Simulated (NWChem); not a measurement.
System meant: C$_{2}$H$_{2}$ClFOSi; SMILES FC1=CO[Si@H]1Cl

The following NWChem deck was run.

```
start job
memory heap 200 mb stack 900 mb global 1100 mb
geometry units angstroms noautosym nocenter noautoz
  F     -1.319281    -2.226402    -0.073395
  C     -0.330570    -1.333256    -0.047379
  C      0.966491    -1.442987    -0.447443
  O      1.625396    -0.234723    -0.177973
  Si     0.168867     0.343123     0.593907
  Cl    -0.563985     2.069623    -0.256975
  H      1.555260    -2.260460    -0.896708
  H      0.358819     0.585966     2.053962
end
basis spherical
  F library def2-svp
  C library def2-svp
  O library def2-svp
  Si library def2-svp
  Cl library def2-svp
  H library def2-svp
end
dft
  xc m06-2x
  iterations 150
end
property
  shielding
end
task dft property
```

End of the output:

```
 Vector   34  Occ=0.000000D+00  E= 7.101553D-02
              MO Center=  3.1D-01,  6.6D-01,  7.4D-01, r^2= 4.2D+00
   Bfn.  Coefficient  Atom+Function         Bfn.  Coefficient  Atom+Function
  ----- ------------  ---------------      ----- ------------  ---------------
    99      1.016014  8 H  s                 68     -0.915316  5 Si py
    59     -0.661180  5 Si s                 60     -0.622513  5 Si s
    78      0.451774  6 Cl s                 69     -0.393382  5 Si pz
    94      0.360038  7 H  s                 86     -0.346374  6 Cl py
    87      0.326936  6 Cl pz                17     -0.319349  2 C  s

 center of mass
 --------------
 x =  -0.06865844 y =   0.01397844 z =  -0.02108469

 moments of inertia (a.u.)
 ------------------
        1143.454156589846          15.140800486320           2.242426929559
          15.140800486320         437.210767078732          -9.455810883912
           2.242426929559          -9.455810883912        1435.947732308722

     Multipole analysis of the density
     ---------------------------------

     L   x y z        total         alpha         beta         nuclear
     -   - - -        -----         -----         ----         -------
     0   0 0 0     -0.000000    -31.000000    -31.000000     62.000000

     1   1 0 0      0.069572      0.379059      0.379059     -0.688546
     1   0 1 0     -0.172293      0.159557      0.159557     -0.491406
     1   0 0 1      0.364257      0.134785      0.134785      0.094687

     2   2 0 0    -37.130391   -110.367011   -110.367011    183.603632
     2   1 1 0     -2.585480      7.059026      7.059026    -16.703531
     2   1 0 1     -0.501707      1.058308      1.058308     -2.618323
     2   0 2 0    -35.262401   -282.120869   -282.120869    528.979337
     2   0 1 1      1.467528     -4.801346     -4.801346     11.070220
     2   0 0 2    -33.838339    -39.417221    -39.417221     44.996102

          -----------------------------------------
          Chemical Shielding Tensors (GIAO, in ppm)
          -----------------------------------------

 ------------------------------------------------------------------------
  xm06: d2 not coded                    0
 ------------------------------------------------------------------------
 ------------------------------------------------------------------------
  current input line :
    28: task dft property
 ------------------------------------------------------------------------
 ------------------------------------------------------------------------
 This error has not yet been assigned to a category
 ------------------------------------------------------------------------
 For more information see the NWChem manual at https://nwchemgit.github.io

0: xm06: d2 not coded:Received an Error in Communication
```

Q: Can this run be used? If not, why, and what is the fix?

A: The run crashed. Cause: this functional's second derivatives, which shieldings need, aren't coded here; the fix takes a hybrid GGA instead. This input runs:
```
start job
memory heap 200 mb stack 900 mb global 1100 mb
geometry units angstroms noautosym nocenter noautoz
  F     -1.319281    -2.226402    -0.073395
  C     -0.330570    -1.333256    -0.047379
  C      0.966491    -1.442987    -0.447443
  O      1.625396    -0.234723    -0.177973
  Si     0.168867     0.343123     0.593907
  Cl    -0.563985     2.069623    -0.256975
  H      1.555260    -2.260460    -0.896708
  H      0.358819     0.585966     2.053962
end
basis spherical
  * library def2-svp
end
dft
  xc pbe0
  iterations 150
end
property
  shielding
end
task dft property
```
It converges to -1001.22313 Ha (PBE0/def2-SVP, GIAO).
